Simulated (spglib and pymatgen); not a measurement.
Simulated powder pattern, Fe Kα, λ = 1.93735 Å (kinematic, ideal powder, no thermal factors, no anomalous dispersion; the 14 strongest lines at most, above 1 %, up to 2θ = 90°):

| 2θ (°) | I/Imax (%) |
|---|---|
| 22.84 | 100 |
| 24.78 | 29 |
| 25.89 | 52 |
| 28.82 | 38 |
| 33.95 | 24 |
| 39.97 | 13 |
| 43.78 | 16 |
| 44.32 | 30 |
| 46.21 | 11 |
| 53.38 | 26 |
| 54.39 | 50 |
| 59.23 | 11 |
| 79.46 | 15 |
| 79.95 | 15 |

Task: To which candidate does the pattern belong?
A) Li2ZrTeO6, R3, hexagonal axes (No. 146), a = b = 5.2458 Å, c = 14.0547 Å, α = β = 90.00°, γ = 120.00°
B) LiCoNiO4, Imma (No. 74), a = 5.6961 Å, b = 5.7122 Å, c = 8.0333 Å, α = β = γ = 90.00°
C) Li4CoTeO6, C2 (No. 5), a = 5.2632 Å, b = 9.0298 Å, c = 5.2275 Å, α = γ = 90.00°, β = 110.63°

Result: C, Li4CoTeO6, C2 (No. 5), a = 5.2632 Å, b = 9.0298 Å, c = 5.2275 Å, α = γ = 90.00°, β = 110.63°

Other candidates: LiCoNiO4, DFT-relaxed, Materials Project mp-754509; Li2ZrTeO6, DFT-relaxed, Materials Project mp-6782.

Structure: Materials Project mp-1222462, relaxed with DFT. (spglib and pymatgen; tolerance 0.01 Å.)
